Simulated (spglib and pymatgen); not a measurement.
# BaTb2PdO5 structure problem

Space group P4/mbm (No. 127); a = 6.6117 Å, b = 6.6117 Å, c = 5.9317 Å, α = 90.00°, β = 90.00°, γ = 90.00°

```csv
atom,site,symmetry,x,y,z
Ba,2a,4/m..,0.0000,0.0000,0.0000
Tb,4h,m.2m,0.1740,0.3260,0.5000
Pd,2d,m.mm,0.0000,0.5000,0.0000
O,2b,4/m..,0.5000,0.5000,0.5000
O,8k,..m,0.3595,0.1405,0.2592
```

### Question
List the strongest reflections for Mo Kα radiation (λ = 0.71073 Å).

### Answer
Simulated powder pattern, Mo Kα, λ = 0.71073 Å (kinematic, ideal powder, no thermal factors, no anomalous dispersion; the 30 strongest lines at most, above 1 %, up to 2θ = 45°):

```csv
2θ (°),d (Å),I/Imax (%),hkl
6.87,5.932,6.9,(001)
13.76,2.966,41,(002)
13.81,2.957,20,(210)
14.14,2.888,100,(201)
15.44,2.646,50,(211)
17.49,2.338,23,(220)
19.54,2.094,40,(212)
19.57,2.091,12,(310)
20.76,1.972,8.5,(311)
22.32,1.836,23,(222)
24.01,1.709,6.7,(312)
24.18,1.697,23,(203)
24.97,1.644,15,(213)
25.61,1.604,7.6,(410)
25.79,1.592,13,(401)
26.36,1.558,5.5,(330)
26.54,1.548,15,(411)
27.27,1.507,11,(331)
27.73,1.483,9.0,(004)
27.82,1.478,9.5,(420)
29.18,1.411,13,(412)
31.16,1.323,12,(422)
32.55,1.268,6.0,(403)
32.97,1.252,7.0,(224)
33.16,1.245,7.9,(413)
37.11,1.117,6.3,(205)
37.63,1.102,6.0,(600)
39.68,1.047,5.9,(424)
40.25,1.033,8.0,(602)
40.38,1.030,9.2,(621)
```

Coordinates from mp-9760 of the Materials Project (computed, not measured). Analysis: spglib and pymatgen, 0.01 Å.
